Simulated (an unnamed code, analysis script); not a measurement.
# Two sublattices in a transverse field: CuF2

A field across the moments cants the two sublattices of CuF2. Derive their coupling by hand from one field, and predict angle and energy at the next.

Calculated with the unnamed code; LDA with U = 6 eV on Cu d (ortho-atomic projectors), PAW set soft_1 (files made for PBE).

### 1. The starting structure

The structure is monoclinic, space group P2_1/c (No. 14). The conventional cell has a = 3.320 Å, b = 4.540 Å, c = 5.343 Å, α = 90.00°, β = 121.44°, γ = 90.00°. Nearest to Cu lie 6 F at 1.91 to 2.31 Å. Nearest to F lie 3 Cu at 1.91 to 2.31 Å. Farther neighbours and most contacts between anions are not listed.

The cell of this run holds 6 atoms, 2 of them with a starting moment; values «a cell» refer to the cell of the run in question.

### 2. One of the runs

input.yaml reads:

```yaml
crystal:
  lattice:
    - [3.32, 0.0, 0.0]
    - [0.0, 4.54, 0.0]
    - [-2.7868682953, 0.0, 4.5589330534]
  atoms:
    - { symbol: Cu, position: [0.0, 0.0, 0.0], spin: 0.74, spin_axis: [0.039968, 0.0, 0.999201] }
    - { symbol: Cu, position: [0.0, 0.5, 0.5], spin: 0.74, spin_axis: [0.039968, 0.0, -0.999201] }
    - { symbol: F, position: [0.256, 0.3, 0.3] }
    - { symbol: F, position: [0.744, 0.8, 0.2] }
    - { symbol: F, position: [0.744, 0.7, 0.7] }
    - { symbol: F, position: [0.256, 0.2, 0.8] }
kpoints:
  mp_grid: { grid: [6, 4, 4] }
hamiltonian:
  xc: lda
  hubbard:
    projectors: ortho-atomic
    sites: [{ species: Cu, l: d, u_eff: 6.0 }]
  pseudopotentials: { kind: paw, paw: { folder: soft_1 }, xc_functional: pbe }
scf:
  occupations: { method: fermi_dirac, width: 0.05 }
  max_iter: 120
  convergence: { dr2_threshold: 1.0e-09 }
basis:
  ecutwfc: 420.0
magnetization:
  noncollinear: true
  magnetic_field: [200.0, 0.0, 0.0]
checkpoint:
  read: start
```

Started as:

```
$ dft run input.yaml --threads 1 --pin off --max-ram 2560MiB --backend cpu --events-out ev --progress --plain --runs-dir out
```

Numbers of over 12 decimals in the logs are rounded to 6 here.

What it wrote:

```text
Warning: checkpoint.read: spin treatment differs: saved collinear, current noncollinear; the saved charge density seeds this run and the saved magnetisation is not carried: the magnetisation starts from this deck's starting moments; the saved density holds an absolute magnetisation of 1.8e0 μB; saved orbitals, DFT+U occupations, PAW projector densities and the kinetic-energy density are not carried
[...]
Σ components = -16282.226791   (vs F -16282.226791, Δ=0.00e0)
--- Hubbard shell moments (per corrected site; Tr N, ν in electrons; μ in μ_B) ---
  shell 0: Tr N=9.2328  μ_S=(+0.1597, -0.0000, +0.6917)  μ_L=(-0.0000, +0.0000, -0.0000)  μ=(+0.1597, -0.0000, +0.6917)  ν=0.0069 along (+0.223, -0.000, +0.975)
  shell 1: Tr N=9.2328  μ_S=(+0.1597, +0.0000, -0.6917)  μ_L=(+0.0000, +0.0000, +0.0000)  μ=(+0.1597, +0.0000, -0.6917)  ν=0.0069 along (+0.223, +0.000, -0.975)
Occupation matrices written to <dir>
[key lines of the parts left out:]
SCF converged after 45 iterations
Magnetization: |M| = 0.4367 μB,  M = (+0.4367, -0.0000, +0.0000) μB
Free energy (F): -16282.226791 eV
Fermi energy:    5.221198 eV
```

Elapsed: 4.2 min, on 1 thread of Arm Neoverse V2, shared host; peak memory 0.69 GiB.

### 3. The results

The cell holds 2 magnetic atoms in two opposed sublattices. The runs differ in the field along x, and energies include the Zeeman term.

| B (T) | canting φ (°) | M_x (μB a cell) | E − E(200 T) (meV a cell) |
| --- | --- | --- | --- |
| 200 | 13.08 | 0.437 | 0.00 |
| 500 | ? | ? | ? |
| 1200 | 89.99 | 2.000 | -80.57 |

Wanted: canting and energy at 500 T.

### 4. The model

Let both sublattices cant by φ towards the field, so e_A·e_B = −cos 2φ. With E = −Σ J e·e over ordered pairs and J_AB < 0 the sum of one atom's couplings to the other sublattice, the energy an atom is −|J_AB| cos 2φ − μ B sin φ, up to a constant. Setting its slope to zero gives sin φ = μB/(4|J_AB|). The moment that turns with an atom is μ = M_x/(n sin φ) = 0.437/(2 × 0.2262) = 0.965 μB, and one μB·T is 0.05788 meV. So |J_AB| = 0.965 × 200 × 0.05788/(4 × 0.2262) = 12.3 meV.

Since sin φ is proportional to B, at 500 T sin φ = 0.2262 × 500/200 = 0.5656, or φ = 34.4°. Saturation comes at B = 200/0.2262 = 884 T.

Below saturation M_x = χB with χ = 0.437/200 μB/T, and dE/dB = −M_x gives E = −½χB². Between the two fields that is −½ × 0.437/200 × (500² − 200²) × 0.05788 = -13.3 meV.

### 5. Results

```
|J_AB|                        : 12.3 meV
saturation field of the model : 884 T
predicted at 500 T            : 34.4°, -13.3 meV
computed at 500 T             : 33.1°, -13.1 meV
```

**Reading.** The model predicts 34.4° and -13.3 meV, and the run gave 33.1° and -13.1 meV. At 1200 T, over the model's saturation field, the run gave 90.0°. The site moment inside the sphere is 0.742 μB, against μ = 0.965 μB for all that turns with the atom. In this model the parallel state lies 2|J_AB| = 24.7 meV an atom above the opposed one; two collinear runs in this cell gave 27.9 meV. Spin–orbit coupling is switched off, so there is no anisotropy, and the real order can need a larger cell.

[Logs and program files are shortened in this print: banners, set-up blocks, solver, clock and traceback lines can be left out without a mark of their own.]

[Logs are printed without paths, hosts, clocks, repeated set-up lines and the standing remarks that a program may print on its own settings, such as how far it seeks lower states.]

[Hosts, paths, dates, database ids (printed as entryN), source tags and the programs' standing remarks are cut or masked in the printed files.]
